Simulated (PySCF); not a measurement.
Gas-phase reaction: 2 SiHCl2 + Cl2 → 2 SiHCl3

Energies from PySCF, thermal terms from the rigid-rotor harmonic-oscillator model, ideal gas at 1 bar. † marks an energy on the PBE0/def2-TZVP geometry and frequencies; other levels use their own. MP2 and CCSD(T) freeze the core. 6-31G* has spherical d functions here. Open shells (unrestricted): SiHCl2 (multiplicity 2); the rest are closed-shell singlets. B3LYP is the form with VWN-RPA correlation. SiHCl2: computed as isolated molecules; such fragments, hydroxides, amides, oligomers or adducts are transient or little studied in the gas. MP2 isn't extrapolated to the basis-set limit; its ΔH°(298 K) is -706.7 kJ in def2-SVP and -711.5 kJ in def2-TZVPP. CCSD(T) isn't extrapolated to the basis-set limit; its ΔH°(298 K) is -678.7 kJ in def2-SVP and -682.7 kJ in def2-TZVPP. The harmonic model lacks anharmonicity and excited electronic states, which grow with temperature; levels with a mode under 35 cm⁻¹ are left out.

```csv
level,"ΔE electronic, kJ","ΔH°(298 K), kJ","ΔS°(298 K), J/K","ΔG°(1200 K), kJ"
B3LYP/def2-TZVP†,-642,-632,-187,-413
CCSD(T)/def2-TZVPP†,-692,-683,-187,-463
HF/6-31G*,-628,-618,-190,-395
M06-2X/def2-TZVP†,-677,-667,-187,-447
MP2/def2-TZVPP†,-721,-712,-187,-492
PBE/def2-TZVP†,-632,-622,-187,-403
PBE0/def2-QZVP†,-657,-647,-187,-427
LDA/def2-TZVP†,-688,-678,-187,-459
```
ΔH° is lowest at MP2/def2-TZVPP† and highest at HF/6-31G*. No reference value is set beside these.
